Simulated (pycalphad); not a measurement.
**Effect of Al content in Mg-Al-Cu**

Source of the numbers: pycalphad with the COST 507 light-alloy database (1999); pressure 1 atm. The data set is of 1999 and partly superseded. Phase fractions are per mole of atoms.

| alloy | liquidus (°C) | first solid | solidus (°C) | phases at 277 °C |
|---|---|---|---|---|
| Mg-0.19Al-0.31Cu (at.%) | 646 | hcp | 483 | hcp 0.99, LAVES_C15 0.01 |
| Mg-0.37Al-0.31Cu (at.%) | … | hcp | … | … |
| Mg-0.56Al-0.31Cu (at.%) | 644 | hcp | 519 | hcp 0.99, LAVES_C36 0.01 |
| Mg-1.48Al-0.31Cu (at.%) | 639 | hcp | 528 | hcp 0.99, LAVES_C36 0.01 |

Question: Complete the blanks.

Answer: 
- Mg-0.37Al-0.31Cu (at.%), liquidus (°C): 645
- Mg-0.37Al-0.31Cu (at.%), solidus (°C): 508
- Mg-0.37Al-0.31Cu (at.%), phases at 277 °C: hcp 0.99, LAVES_C15 0.01, LAVES_C36 under 0.01

Database names, with the compositions (at.%) that they take in these runs: LAVES_C15: Cu 38-47 Mg 33 Al 19-29; LAVES_C36: Cu 30-38 Al 29-36 Mg 33.
